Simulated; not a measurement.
MgSe: one structure

Input:

```cif
data_MgSe
_chemical_formula_sum 'Mg1 Se1'
_space_group_name_H-M_alt 'P 1'
_space_group_IT_number 1
_cell_length_a 3.80600
_cell_length_b 3.80600
_cell_length_c 3.48646
_cell_angle_alpha 90.000
_cell_angle_beta 90.000
_cell_angle_gamma 120.000
loop_
_space_group_symop_operation_xyz
  'x, y, z'
loop_
_atom_site_label
_atom_site_type_symbol
_atom_site_fract_x
_atom_site_fract_y
_atom_site_fract_z
_atom_site_occupancy
Mg1 Mg 0.00000 0.00000 0.00000 1
Se1 Se 0.66667 0.33333 0.50000 1
```

Task: Determine the space group and list the independent atoms.

Result: Hexagonal, point group -6m2, Pearson symbol hP2; the primitive cell holds 2 atoms. Sites, in one of the equivalent choices of origin:

Space group P-6m2 (No. 187); a = b = 3.8060 Å, c = 3.4865 Å, α = β = 90.00°, γ = 120.00°

```json
[
 {"atom": "Mg", "site": "1a", "symmetry": "-6m2", "x": "0.0000", "y": "0.0000", "z": "0.0000"},
 {"atom": "Se", "site": "1f", "symmetry": "-6m2", "x": "0.6667", "y": "0.3333", "z": "0.5000"}
]
```

Relaxed structure: PBE, not spin-polarised, no dispersion term. The cell is a decorated prototype, which may or may not be a known phase. (spglib and pymatgen; tolerance 0.01 Å.)
